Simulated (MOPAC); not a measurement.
MOPAC input (PM6):

```
PM6 PRECISE GNORM=0.05 LET XYZ UHF MS=0.5 GEO-OK AUX(PRECISION=9) THREADS=1
FSi

Si   -0.00000000 1   -0.00000000 1   -0.63346213 1
F     0.00000000 1    0.00000000 1    0.98538554 1
```

From the last part of the output:

```
                                                       MOPAC v23.2.5 Linux

          FINAL HEAT OF FORMATION =         -4.85400 KCAL/MOL =     -20.30915 KJ/MOL

          COSMO AREA              =         81.76 SQUARE ANGSTROMS
          COSMO VOLUME            =         68.10 CUBIC ANGSTROMS

          GRADIENT NORM           =          0.02041          =       0.01443 PER ATOM
          IONIZATION POTENTIAL    =          6.440803 EV
          ALPHA SOMO LUMO (EV)    =         -6.441 -1.590
          BETA  SOMO LUMO (EV)    =        -10.287 -1.389
          NO. OF ALPHA ELECTRONS  =          6
          NO. OF BETA  ELECTRONS  =          5
          MOLECULAR WEIGHT        =         47.0839         POINT GROUP:  C*v

          MOLECULAR DIMENSIONS (Angstroms)

            Atom       Atom       Distance
            F     2   Si     1     1.62594
            F     2   Si     1     0.00000
           Si     1    F     2     0.00000

          SCF CALCULATIONS        =          4

   ATOM   CHEMICAL          X               Y               Z
  NUMBER   SYMBOL      (ANGSTROMS)     (ANGSTROMS)     (ANGSTROMS)

     1      Si          0.00000000  *   0.00000000  *  -0.63700847  *
     2       F          0.00000000  *   0.00000000  *   0.98893188  *

                             CARTESIAN COORDINATES

   1   Si        0.000000000     0.000000000    -0.637008466
   2    F        0.000000000     0.000000000     0.988931876

           Empirical Formula: Si F  =     2 atoms

      MOLECULAR POINT GROUP   :   C*v

          ALPHA EIGENVALUES
 -39.52915 -16.61904 -15.04195 -14.85736 -11.20829  -6.44080  -1.59027  -0.81867
   1.30434   1.30860   2.05875   2.24045   3.97391

           BETA EIGENVALUES
 -39.47265 -16.32446 -15.00096 -14.88978 -10.28694  -1.38879  -0.99040  -0.59800
   1.62742   1.63465   2.10399   2.37681   4.12169

              NET ATOMIC CHARGES AND DIPOLE CONTRIBUTIONS

  ATOM NO.   TYPE          CHARGE      No. of ELECS.   s-Pop       p-Pop       d-Pop
    1         Si           0.392231        3.6078     1.95101     1.24917     0.40759
    2          F          -0.392231        7.3922     1.93265     5.45958
 DIPOLE           X         Y         Z       TOTAL
 POINT-CHG.     0.000     0.000    -3.063     3.063
 HYBRID         0.000     0.000     0.973     0.973
 SUM            0.000     0.000    -2.090     2.090

          ATOMIC ORBITAL ELECTRON POPULATIONS

     Atom    s        px        py        pz      x^2-y^2     xz        z^2       yz        xy
    1 Si   1.95101   0.95696   0.08282   0.20939   0.00019   0.15154   0.19452   0.06134   0.00000
    2  F   1.93265   1.89150   1.85584   1.71224

                    (SZ)    =    0.500000
                    (S**2)  =    0.750819

          ATOMIC ORBITAL SPIN POPULATIONS

    Atom   Total    s     px     py     pz   x^2-y^2  xz     z^2    yz     xy
         Atomic
    1 Si  0.9822  0.005  0.884  0.002 -0.003  0.000  0.094  0.001  0.000  0.000
    2  F  0.0178  0.000  0.022 -0.002 -0.003

 **********************
 *                    *
 * JOB ENDED NORMALLY *
 *                    *
 **********************

 == MOPAC DONE ==
```
